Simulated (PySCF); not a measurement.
Br₄Ge, charge +1, doublet, at a GFN2-xTB geometry (a state made from the parent by changing its charge; the spin is typed, not shown lowest), with bond 5-2 at 1.5 times its length; HF/STO-3G (PySCF).

Input for PySCF:
```python
from pyscf import gto, scf

mol = gto.Mole()
mol.atom = '''
    Br    2.059001   -0.882795    0.834188
    Ge   -0.000000    0.000000    0.000000
    Br   -1.145454   -1.689534   -1.244223
    Br   -1.365273    0.704236    1.831601
    Br    0.677589    2.802140   -2.132350
'''
mol.basis = 'sto-3g'
mol.charge = 1
mol.spin = 1
mol.verbose = 4
mol.build()

mf = scf.UHF(mol)
mf.kernel()
mo_i, mo_e, stable_i, stable_e = mf.stability(internal=True, external=True, return_status=True, nroots=6, tol=1e-6)
print('internally stable:', stable_i, ' externally stable:', stable_e)
if not stable_i:
    umf = mf.copy()
    umf.scf_summary = {}
    umf.kernel(umf.make_rdm1(mo_i, mf.mo_occ))
mf.analyze()
```

It wrote (shortened):

```
PySCF version 2.14.0

[INPUT] verbose = 4
[INPUT] num. atoms = 5
[INPUT] num. electrons = 171
[INPUT] charge = 1
[INPUT] spin (= nelec alpha-beta = 2S) = 1
[INPUT] symmetry False subgroup None
[INPUT] Mole.unit = angstrom
[INPUT] Symbol           X                Y                Z      unit          X                Y                Z       unit  Magmom
[...]
nuclear repulsion = 1801.84480838083
number of shells = 40
number of NR pGTOs = 270
number of NR cGTOs = 90
basis = sto-3g
ecp = {}

******** <class 'pyscf.scf.uhf.UHF'> ********
method = UHF
initial guess = minao
damping factor = 0
level_shift factor = 0
DIIS = <class 'pyscf.scf.diis.CDIIS'>
diis_start_cycle = 1
diis_space = 8
diis_damp = 0
SCF conv_tol = 1e-09
SCF conv_tol_grad = None
SCF max_cycles = 50
direct_scf = True
direct_scf_tol = 1e-13
number electrons alpha = 86  beta = 85
Set gradient conv threshold to 3.16228e-05
init E= -12211.9448826067

cycle= 1 E= -12230.199465606  delta_E= -18.3  |g|= 0.279  |ddm|= 2.18
cycle= 2 E= -12230.2614357797  delta_E= -0.062  |g|= 0.0921  |ddm|= 0.716
cycle= 3 E= -12230.2716028233  delta_E= -0.0102  |g|= 0.0253  |ddm|= 0.25
cycle= 4 E= -12230.2726776371  delta_E= -0.00107  |g|= 0.00693  |ddm|= 0.0727
cycle= 5 E= -12230.2728378566  delta_E= -0.00016  |g|= 0.00113  |ddm|= 0.0413
cycle= 6 E= -12230.2728436964  delta_E= -5.84e-06  |g|= 0.000364  |ddm|= 0.00748
cycle= 7 E= -12230.2728444441  delta_E= -7.48e-07  |g|= 0.000131  |ddm|= 0.00302
cycle= 8 E= -12230.2728445651  delta_E= -1.21e-07  |g|= 4.62e-05  |ddm|= 0.00143
cycle= 9 E= -12230.2728445805  delta_E= -1.54e-08  |g|= 2.41e-05  |ddm|= 0.000508
cycle= 10 E= -12230.2728445853  delta_E= -4.85e-09  |g|= 1.41e-05  |ddm|= 0.000268
cycle= 11 E= -12230.2728445875  delta_E= -2.21e-09  |g|= 7.14e-06  |ddm|= 0.000223
cycle= 12 E= -12230.2728445881  delta_E= -5.57e-10  |g|= 2.52e-06  |ddm|= 0.000119
Extra cycle  E= -12230.2728445881  delta_E= -3.64e-11  |g|= 1.76e-06  |ddm|= 1.02e-05
converged SCF energy = -12230.2728445881  <S^2> = 0.75428326  2S+1 = 2.0042787
uhf_internal: lowest eigs of H = [2.17011113e-09 2.98624716e-02 7.36237643e-02 7.42705511e-02
 1.24073155e-01 1.70307650e-01]
<class 'pyscf.scf.uhf.UHF'> wavefunction is stable in the internal stability analysis
uhf_real2complex: lowest eigs of H = [3.29038266e-06 1.55284064e-02 1.00883886e-01 1.01035932e-01
 1.02235926e-01 1.02382951e-01]
<class 'pyscf.scf.uhf.UHF'> wavefunction is stable in the real -> complex stability analysis
[...]
<class 'pyscf.scf.uhf.UHF'> wavefunction is stable in the UHF/UKS -> GHF/GKS stability analysis
internally stable: True  externally stable: True
Total Energy =                      -12230.272844588140288
[...]
spin_pop of  2 Br 4px      -0.00062
spin_pop of  2 Br 4py      -0.00520
spin_pop of  2 Br 4pz       0.00076
spin_pop of  2 Br 3dxy      0.00000
spin_pop of  2 Br 3dyz      0.00000
spin_pop of  2 Br 3dz^2    -0.00000
spin_pop of  2 Br 3dxz      0.00000
spin_pop of  2 Br 3dx2-y2   -0.00000
spin_pop of  3 Br 1s        0.00000
spin_pop of  3 Br 2s        0.00000
spin_pop of  3 Br 3s        0.00000
spin_pop of  3 Br 4s        0.00005
spin_pop of  3 Br 2px      -0.00000
spin_pop of  3 Br 2py      -0.00000
spin_pop of  3 Br 2pz      -0.00000
spin_pop of  3 Br 3px      -0.00000
spin_pop of  3 Br 3py      -0.00000
spin_pop of  3 Br 3pz      -0.00000
spin_pop of  3 Br 4px      -0.00073
spin_pop of  3 Br 4py      -0.00039
spin_pop of  3 Br 4pz      -0.00377
spin_pop of  3 Br 3dxy     -0.00000
spin_pop of  3 Br 3dyz      0.00000
spin_pop of  3 Br 3dz^2     0.00000
spin_pop of  3 Br 3dxz      0.00000
spin_pop of  3 Br 3dx2-y2    0.00000
spin_pop of  4 Br 1s        0.00000
spin_pop of  4 Br 2s        0.00000
spin_pop of  4 Br 3s        0.00002
spin_pop of  4 Br 4s        0.00032
spin_pop of  4 Br 2px       0.00000
spin_pop of  4 Br 2py       0.00000
spin_pop of  4 Br 2pz       0.00000
spin_pop of  4 Br 3px       0.00003
spin_pop of  4 Br 3py       0.00016
spin_pop of  4 Br 3pz       0.00022
spin_pop of  4 Br 4px       0.07146
spin_pop of  4 Br 4py       0.40498
spin_pop of  4 Br 4pz       0.54961
spin_pop of  4 Br 3dxy     -0.00000
spin_pop of  4 Br 3dyz     -0.00000
spin_pop of  4 Br 3dz^2     0.00000
spin_pop of  4 Br 3dxz      0.00000
spin_pop of  4 Br 3dx2-y2    0.00000
 ** Mulliken Spin Density (per atom)  **
spin density of  0 Br =     -0.00525
spin density of  1 Ge =     -0.01171
spin density of  2 Br =     -0.00501
spin density of  3 Br =     -0.00484
spin density of  4 Br =      1.02680
 ** Mulliken pop alpha/beta on meta-lowdin orthogonal AOs **
 ** Mulliken pop       alpha | beta **
In total            86.00000 | 85.00000
 ** Mulliken atomic charges   ( Nelec_alpha | Nelec_beta ) **
charge of  0Br =      0.07801  (    17.45837     17.46362 )
charge of  1Ge =      0.67516  (    15.65657     15.66828 )
charge of  2Br =      0.07736  (    17.45881     17.46382 )
charge of  3Br =      0.07689  (    17.45914     17.46397 )
charge of  4Br =      0.09258  (    17.96711     16.94031 )

WARN: System has nonzero charge 1; the dipole moment is origin-dependent.
Location of origin: [0. 0. 0.]

Dipole moment(X, Y, Z, Debye):  0.35901,  1.45139, -1.10815
```
